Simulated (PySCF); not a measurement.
Gas-phase reaction: 3 SnH2 + 3 HF = SnHF3 + 2 SnH4

Energies from PySCF, thermal terms from the rigid-rotor harmonic-oscillator model, ideal gas at 1 bar. † marks an energy on the PBE0/def2-TZVP geometry and frequencies. MP2 freezes the core. All species are closed-shell singlets. B3LYP is the form with VWN-RPA correlation. Sn: scalar-relativistic def2 core potential, no spin-orbit coupling. SnH2, SnHF3: computed as isolated molecules; such fragments, hydroxides, amides, oligomers or adducts are transient or little studied in the gas. MP2 isn't extrapolated to the basis-set limit.

B3LYP/def2-TZVP† gives ΔH°(298 K) = -356 kJ.

Task: What do MP2/def2-SVP†, LDA/def2-TZVP†, PBE0/def2-QZVP† give?

Result: MP2/def2-SVP†: -433 kJ; LDA/def2-TZVP†: -474 kJ; PBE0/def2-QZVP†: -388 kJ. For scale, ΔH°(298 K) is -356 kJ at this level, -414 kJ at ωB97M-V/def2-TZVP†, and runs from -474 to -107 kJ over the 18 levels computed.
